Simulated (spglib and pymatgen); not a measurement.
```cif
data_Mn2O16Ru2Sr8
_chemical_formula_sum 'Sr8 Mn2 Ru2 O16'
_space_group_name_H-M_alt 'Cmmm'
_space_group_IT_number 65
_space_group_name_Hall '-C 2 2'
_cell_length_a 5.65675
_cell_length_b 12.48867
_cell_length_c 5.65633
_cell_angle_alpha 90.000
_cell_angle_beta 90.000
_cell_angle_gamma 90.000
loop_
_space_group_symop_operation_xyz
  'x, y, z'
  '-x, -y, -z'
  '-x, -y, z'
  'x, y, -z'
  'x, -y, -z'
  '-x, y, z'
  '-x, y, -z'
  'x, -y, z'
  'x+1/2, y+1/2, z'
  '-x+1/2, -y+1/2, -z'
  '-x+1/2, -y+1/2, z'
  'x+1/2, y+1/2, -z'
  'x+1/2, -y+1/2, -z'
  '-x+1/2, y+1/2, z'
  '-x+1/2, y+1/2, -z'
  'x+1/2, -y+1/2, z'
loop_
_atom_site_label
_atom_site_type_symbol
_atom_site_symmetry_multiplicity
_atom_site_Wyckoff_symbol
_atom_site_fract_x
_atom_site_fract_y
_atom_site_fract_z
_atom_site_occupancy
Sr1 Sr 4 i 0.00000 0.35764 0.00000 1
Sr2 Sr 4 j 0.50000 0.35552 0.50000 1
Mn1 Mn 2 c 0.00000 0.50000 0.50000 1
Ru1 Ru 2 a 0.00000 0.00000 0.00000 1
O1 O 8 o 0.24520 0.00000 0.24521 1
O2 O 4 i 0.00000 0.16171 0.00000 1
O3 O 4 j 0.50000 0.15741 0.50000 1
```

### Question
Which lines does a powder of this crystal give with Cu Kα1 radiation (λ = 1.54056 Å)?

### Answer
Simulated powder pattern, Cu Kα1, λ = 1.54056 Å (kinematic, ideal powder, no thermal factors, no anomalous dispersion; the 30 strongest lines at most, above 1 %, up to 2θ = 90°):

```json
[
 {"2θ (°)": "14.17", "d (Å)": "6.244", "I/Imax (%)": "15", "hkl": "(020)"},
 {"2θ (°)": "17.19", "d (Å)": "5.153", "I/Imax (%)": "2.6", "hkl": "(110)"},
 {"2θ (°)": "21.18", "d (Å)": "4.192", "I/Imax (%)": "2.1", "hkl": "(021)"},
 {"2θ (°)": "28.57", "d (Å)": "3.122", "I/Imax (%)": "3.1", "hkl": "(040)"},
 {"2θ (°)": "30.98", "d (Å)": "2.884", "I/Imax (%)": "100", "hkl": "(131)"},
 {"2θ (°)": "31.61", "d (Å)": "2.828", "I/Imax (%)": "74", "hkl": "(200)+(002)"},
 {"2θ (°)": "42.64", "d (Å)": "2.119", "I/Imax (%)": "15", "hkl": "(151)"},
 {"2θ (°)": "43.12", "d (Å)": "2.096", "I/Imax (%)": "16", "hkl": "(240)+(042)"},
 {"2θ (°)": "43.44", "d (Å)": "2.081", "I/Imax (%)": "15", "hkl": "(060)"},
 {"2θ (°)": "45.31", "d (Å)": "2.000", "I/Imax (%)": "41", "hkl": "(202)"},
 {"2θ (°)": "47.71", "d (Å)": "1.905", "I/Imax (%)": "2.1", "hkl": "(222)"},
 {"2θ (°)": "54.44", "d (Å)": "1.684", "I/Imax (%)": "2.3", "hkl": "(242)"},
 {"2θ (°)": "54.71", "d (Å)": "1.676", "I/Imax (%)": "17", "hkl": "(260)+(062)"},
 {"2θ (°)": "55.90", "d (Å)": "1.643", "I/Imax (%)": "38", "hkl": "(331)+(133)"},
 {"2θ (°)": "56.43", "d (Å)": "1.629", "I/Imax (%)": "2.6", "hkl": "(171)"},
 {"2θ (°)": "59.13", "d (Å)": "1.561", "I/Imax (%)": "3.8", "hkl": "(080)"},
 {"2θ (°)": "63.97", "d (Å)": "1.454", "I/Imax (%)": "8.3", "hkl": "(351)+(153)"},
 {"2θ (°)": "64.57", "d (Å)": "1.442", "I/Imax (%)": "16", "hkl": "(262)"},
 {"2θ (°)": "66.01", "d (Å)": "1.414", "I/Imax (%)": "12", "hkl": "(400)+(004)"},
 {"2θ (°)": "68.61", "d (Å)": "1.367", "I/Imax (%)": "5.5", "hkl": "(280)+(082)"},
 {"2θ (°)": "74.70", "d (Å)": "1.270", "I/Imax (%)": "8.2", "hkl": "(333)"},
 {"2θ (°)": "75.03", "d (Å)": "1.265", "I/Imax (%)": "11", "hkl": "(402)+(204)"},
 {"2θ (°)": "75.15", "d (Å)": "1.263", "I/Imax (%)": "2.4", "hkl": "(371)+(173)"},
 {"2θ (°)": "77.50", "d (Å)": "1.231", "I/Imax (%)": "6.7", "hkl": "(282)"},
 {"2θ (°)": "81.82", "d (Å)": "1.176", "I/Imax (%)": "2.0", "hkl": "(353)"},
 {"2θ (°)": "82.15", "d (Å)": "1.172", "I/Imax (%)": "4.1", "hkl": "(442)+(244)"},
 {"2θ (°)": "82.37", "d (Å)": "1.170", "I/Imax (%)": "7.7", "hkl": "(460)+(064)"},
 {"2θ (°)": "84.79", "d (Å)": "1.142", "I/Imax (%)": "2.1", "hkl": "(2 10 0)+(0 10 2)"},
 {"2θ (°)": "89.26", "d (Å)": "1.096", "I/Imax (%)": "2.4", "hkl": "(391)+(193)"},
 {"2θ (°)": "89.70", "d (Å)": "1.092", "I/Imax (%)": "6.4", "hkl": "(1 11 1)"}
]
```

The structure is the DFT-relaxed one (GGA, GGA+U or r2SCAN) of Materials Project entry mp-1218516. (spglib and pymatgen; tolerance 0.01 Å.)
